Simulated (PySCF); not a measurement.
Gas-phase reaction: TiCl₄ + 4 NH₃ = Ti(NH₂)₄ + 4 Cl + 4 H

Energies from PySCF, thermal terms from the rigid-rotor harmonic-oscillator model, ideal gas at 1 bar. † marks an energy on the PBE0/def2-TZVP geometry and frequencies; other levels use their own. MP2 freezes the core. 6-31G* has spherical d functions here. Open shells (unrestricted): Cl (multiplicity 2, electronic degeneracy 6), H (multiplicity 2); the rest are closed-shell singlets. Spin-orbit splitting is ignored; it lowers the true energy and changes the entropy of Cl. B3LYP is the form with VWN-RPA correlation. Ti(NH₂)₄: computed as isolated molecules; such fragments, hydroxides, amides, oligomers or adducts are transient or little studied in the gas. MP2 isn't extrapolated to the basis-set limit; its ΔH°(298 K) is 1896.4 kJ in def2-SVP and 2027.9 kJ in def2-TZVPP. The harmonic model lacks anharmonicity and excited electronic states, which grow with temperature; levels with a mode under 35 cm⁻¹ are left out. Soft modes under 120 cm⁻¹ make the harmonic entropy rough for TiCl₄.

ΔH° and ΔS° at 298 K: B3LYP/6-31G* 1902 kJ, 395 J/K; B3LYP/def2-TZVP† 1992 kJ, 397 J/K; BLYP/def2-TZVP† 1985 kJ, 397 J/K; HF/6-31G* 1386 kJ, 390 J/K; MP2/def2-TZVPP† 2028 kJ, 397 J/K; PBE0/def2-TZVP 1996 kJ, 397 J/K.

Question: With the heat capacities included, give log10 K (1 bar) at 600, 800, 1000, 1200, 1400 K from B3LYP/6-31G*, B3LYP/def2-TZVP†, BLYP/def2-TZVP†, HF/6-31G*, MP2/def2-TZVPP†, PBE0/def2-TZVP.

Answer: 
```tsv
T (K)	B3LYP/6-31G*	B3LYP/def2-TZVP†	BLYP/def2-TZVP†	HF/6-31G*	MP2/def2-TZVPP†	PBE0/def2-TZVP
600	-143.9	-151.7	-151.1	-99.3	-154.8	-152.0
800	-101.7	-107.5	-107.1	-68.4	-109.9	-107.8
1000	-76.2	-80.8	-80.4	-49.6	-82.7	-81.0
1200	-59.0	-62.8	-62.6	-36.9	-64.4	-63.0
1400	-46.6	-49.9	-49.7	-27.7	-51.3	-50.1
```
